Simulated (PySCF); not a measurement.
Gas-phase reaction: 2 CH₃SiH ⇌ SiH₄ + H₃SiCCH

Computed with PySCF and rigid-rotor harmonic-oscillator thermochemistry at 1 bar. † marks an energy on the PBE0/def2-TZVP geometry and frequencies; other levels use their own. MP2 freezes the core. 6-31G* has spherical d functions here. All species are closed-shell singlets. CH₃SiH: computed as isolated molecules; such fragments, hydroxides, amides, oligomers or adducts are transient or little studied in the gas. MP2 isn't extrapolated to the basis-set limit.

```tsv
level	ΔH°(298 K), kJ
BLYP/def2-TZVP†	-151
HF/6-31G*	-148
M06-2X/def2-TZVP†	(withheld)
MP2/def2-SVP†	(withheld)
MP2/def2-TZVPP†	(withheld)
PBE/def2-SVP	(withheld)
PBE0/def2-SVP†	-120
r2SCAN/def2-TZVP†	-162
ωB97X-V/def2-TZVP†	-153
```

**Question.** Fill in the missing entries.

**Answer.** 
- M06-2X/def2-TZVP†, ΔH°(298 K), kJ: -136
- MP2/def2-SVP†, ΔH°(298 K), kJ: -172
- MP2/def2-TZVPP†, ΔH°(298 K), kJ: -177
- PBE/def2-SVP, ΔH°(298 K), kJ: -123
